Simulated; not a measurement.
Excitons in NaCl (Halite).

```yaml
crystal:
  lattice:
    - [0.00000, 2.82005, 2.82005]
    - [2.82005, 0.00000, 2.82005]
    - [2.82005, 2.82005, 0.00000]
  atoms:
    - { symbol: Na, position: [0.00000, 0.00000, 0.00000] }
    - { symbol: Cl, position: [0.50000, 0.50000, 0.50000] }
```

The cell and positions come from the Crystallography Open Database and are kept as given unless a step says otherwise. PAW set soft_2, made with PBE.

A Bethe-Salpeter run (PBE orbitals; 12×12×12 mesh, bands v3 to c2, scissors 2.839 eV, screening to 110 eV, broadening 0.05 eV) has a direct gap of 7.95 eV among its transition levels and RPA ε∞ of 2.32.

How strongly is the lowest exciton bound, is it bright, and where is the triplet?

The lowest singlet lies at 7.059 eV, 0.887 eV below the direct gap of 7.946 eV and is bright. Without the electron-hole interaction ε₂ is still high at the end of the range, so no peak is compared; the share of the area under ε₂ that lies below the direct gap goes from 4 % (broadening alone) to 45 %. One cell of this mesh carries a screened Coulomb term of about 0.41 eV (Madelung constant of a cube times e² over ε∞ and the supercell's size), and the binding is 2.2 times that, so the term does not set it; only a second mesh can show it settled.

Limits: static screening, a rigid shift from a G0W0 run not at the basis limit.

Measured cost: 79 s on 1 × NVIDIA H100 80GB HBM3 (shared by up to 6 runs) with 3 threads of AMD EPYC 7R13 (Zen 3), shared host (G0W0 and BSE, PBE, NaCl, 2 atoms, k-mesh 12×12×12, cutoff 420 eV, 30 empty bands, screening cutoff 110 eV, plasmon pole).

[Paths, hosts, dates, memory and timing lines, banners, echoed tables and standing remarks are left out of the program output.]

[Logs are printed without paths, hosts, clocks, repeated set-up lines and the standing remarks that a program may print on its own settings, such as how far it seeks lower states.]

[Runs of the session that timed out or met a known fault of the program may be left out.]

[Cells called generated may have been cut or substituted from an entry of the Crystallography Open Database or the Materials Project.]

[Hosts, paths, dates, database ids (printed as entryN), source tags and the programs' standing remarks are cut or masked in the printed files.]
